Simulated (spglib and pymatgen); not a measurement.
Rb$_{2}$NiF$_{6}$: a form to analyse

A powder of Rb₂NiF₆ is cubic.

Simulated powder pattern, Co Kα, λ = 1.79026 Å (kinematic, ideal powder, no thermal factors, no anomalous dispersion; the 18 strongest lines at most, above 1 %, up to 2θ = 90°):

```tsv
2θ (°)	I/Imax (%)
21.38	49
24.73	11
35.26	100
41.61	10
43.55	40
50.72	48
57.23	7.9
63.28	33
67.62	8.7
74.57	26
78.62	5.9
79.96	4.8
85.26	21
```

### Question
Assign Miller indices and find the cell.

### Answer
With 1/d² = (h² + k² + l²)/a², the values of sin²θ stand in the ratios 3 : 4 : 8 : 11 : 12 : 16 : 20 : 24 : 27 : 32 : 35 : 36 : 40. Centring F, a = b = c = 8.3591 Å, α = β = γ = 90.00°. Lines: 21.38° (111), 24.73° (200), 35.26° (220), 41.61° (311), 43.55° (222), 50.72° (400), 57.23° (420), 63.28° (422), 67.62° (511), 74.57° (440), 78.62° (531), 79.96° (442)+(600), 85.26° (620). The structure behind the pattern has space group Fm-3m (No. 225); the lines alone need not fix it.

Structure: Materials Project mp-556417, relaxed with DFT. By spglib and pymatgen, symprec 0.01 Å.
